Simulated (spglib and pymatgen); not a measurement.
KYBeF$_{6}$ in P2₁/m

Space group P2₁/m (No. 11); a = 6.464 Å, b = 5.866 Å, c = 7.134 Å, α = 90.00°, β = 112.90°, γ = 90.00°

```tsv
atom	site	symmetry	x	y	z
K	2e	m	0.0710	0.2500	0.2035
Y	2e	m	0.3882	0.2500	0.8192
Be	2e	m	0.2323	0.7500	0.4641
F	4f	1	0.7680	0.0352	0.4054
F	2e	m	0.5589	0.2500	0.5914
F	4f	1	0.3203	0.5011	0.0344
F	2e	m	0.0136	0.7500	0.2638
```

Task: Do the factor-group analysis of the Γ-point phonons.

Result: Point group 2/m, 18 atoms in the primitive cell, 54 modes. Γ = 16Ag + 11Bg + 11Au + 16Bu. Acoustic: Au + 2Bu. IR active: 10Au + 14Bu. Raman active: 16Ag + 11Bg. Silent: none. (Labels as in phonopy's character tables, standard setting.)

The structure is the DFT-relaxed one (GGA, GGA+U or r2SCAN) of Materials Project entry mp-1211247. By spglib and pymatgen, symprec 0.01 Å.
